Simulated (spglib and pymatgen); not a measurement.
# Er2S3 in Pnma

Space group Pnma (No. 62); a = 10.5030 Å, b = 3.8135 Å, c = 10.4092 Å, α = β = γ = 90.00°

| atom | site | symmetry | x | y | z |
|---|---|---|---|---|---|
| Er | 4c | .m. | 0.4900 | 0.2500 | 0.1872 |
| Er | 4c | .m. | 0.1920 | 0.7500 | 0.0043 |
| S | 4c | .m. | 0.0460 | 0.2500 | 0.8732 |
| S | 4c | .m. | 0.1185 | 0.7500 | 0.4447 |
| S | 4c | .m. | 0.2271 | 0.2500 | 0.1944 |

Task: List all atoms of the conventional cell.

Result: 20 atoms, in fractional coordinates:

```tsv
atom	x	y	z
Er	0.0100	0.7500	0.6872
Er	0.4900	0.2500	0.1872
Er	0.5100	0.7500	0.8128
Er	0.9900	0.2500	0.3128
Er	0.1920	0.7500	0.0043
Er	0.3080	0.2500	0.5043
Er	0.6920	0.7500	0.4957
Er	0.8080	0.2500	0.9957
S	0.0460	0.2500	0.8732
S	0.4540	0.7500	0.3732
S	0.5460	0.2500	0.6268
S	0.9540	0.7500	0.1268
S	0.1185	0.7500	0.4447
S	0.3815	0.2500	0.9447
S	0.6185	0.7500	0.0553
S	0.8815	0.2500	0.5553
S	0.2271	0.2500	0.1944
S	0.2729	0.7500	0.6944
S	0.7271	0.2500	0.3056
S	0.7729	0.7500	0.8056
```

Coordinates from mp-1106290 of the Materials Project (computed, not measured). By spglib and pymatgen, symprec 0.01 Å.
